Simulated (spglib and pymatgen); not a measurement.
# Rb2TeBr6: a form to analyse

The cell below is in an arbitrary setting: basis, origin, orientation and order of atoms are not standard.

```
CELL_PARAMETERS angstrom
     -5.48295     6.47536   -10.20881
     -4.83409    -5.74482     1.72485
     -5.91137     3.90811    -3.02140
ATOMIC_POSITIONS crystal
  Br 0.99507 0.37097 0.56425
  Br 0.54215 0.87131 0.51683
  Br 0.49541 0.85021 0.08955
  Br 0.99575 0.82457 0.10997
  Br 0.44867 0.32423 0.15739
  Br 0.49541 0.34533 0.58467
  Rb 0.99541 0.84777 0.58711
  Rb 0.99541 0.34777 0.08711
  Te 0.49541 0.09777 0.33711
```

**Question.** Determine the space group and list the independent atoms.

**Answer.** Tetragonal, point group 4/m, Pearson symbol tI18; the primitive cell holds 9 atoms. Sites, in one of the equivalent choices of origin:

Space group I4/m (No. 87); a = b = 7.644 Å, c = 10.978 Å, α = β = γ = 90.00°

```tsv
atom	site	symmetry	x	y	z
Rb	4d	-4..	0.0000	0.5000	0.2500
Te	2a	4/m..	0.0000	0.0000	0.0000
Br	8h	m..	0.2732	0.2265	0.0000
Br	4e	4..	0.0000	0.0000	0.2476
```

Structure: Materials Project mp-570324, relaxed with DFT. Worked out with spglib and pymatgen to 0.01 Å.
